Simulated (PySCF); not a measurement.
Gas-phase reaction: 2 Al + C₃H₆ (cyclic) ⇌ 2 AlH + C₃H₄ (propyne)

Computed with PySCF (xtb for GFN2) and rigid-rotor harmonic-oscillator thermochemistry at 1 bar. 'Table' is the NASA 1993 thermochemical table (part measured, part estimated). After a fit of one offset per element over all species, the range-separated, M06-2X, PBE0/def2-QZVP and CCSD(T)/def2-TZVPP enthalpies, where run, lie to one side of the table for AlH (-36 kJ/mol): a fault of the table's entry, another state or a shared error of the levels is possible; this was not checked at source. † marks an energy on the PBE0/def2-TZVP geometry and frequencies; other levels use their own. MP2 and CCSD(T) freeze the core. 6-31G* has spherical d functions here. Open shells (unrestricted): Al (multiplicity 2); the rest are closed-shell singlets. GFN2 has no spin-polarisation term. Spin-orbit splitting is ignored; it lowers the true energy and changes the entropy of Al. B3LYP is the form with VWN-RPA correlation. MP2 isn't extrapolated to the basis-set limit. CCSD(T) isn't extrapolated to the basis-set limit. The table's entry may be an old estimate for AlH (not checked at source).

```
level              ΔH°(298 K), kJ
-----------------  --------------
table                        -9.4
B3LYP/6-31G*                 -8.5
B3LYP/def2-TZVP†              [?]
BLYP/def2-TZVP†               [?]
CCSD(T)/def2-SVP†           -17.3
GFN2-xTB                   -304.3
HF/6-31G*                    42.2
HF/def2-TZVP†                24.2
MP2/def2-SVP†                -3.2
MP2/def2-TZVPP†               [?]
PBE/def2-SVP                  [?]
```

Question: Fill in the missing entries.

Answer: 
- B3LYP/def2-TZVP†, ΔH°(298 K), kJ: -37.7
- BLYP/def2-TZVP†, ΔH°(298 K), kJ: -56.3
- MP2/def2-TZVPP†, ΔH°(298 K), kJ: -18.2
- PBE/def2-SVP, ΔH°(298 K), kJ: 6.7
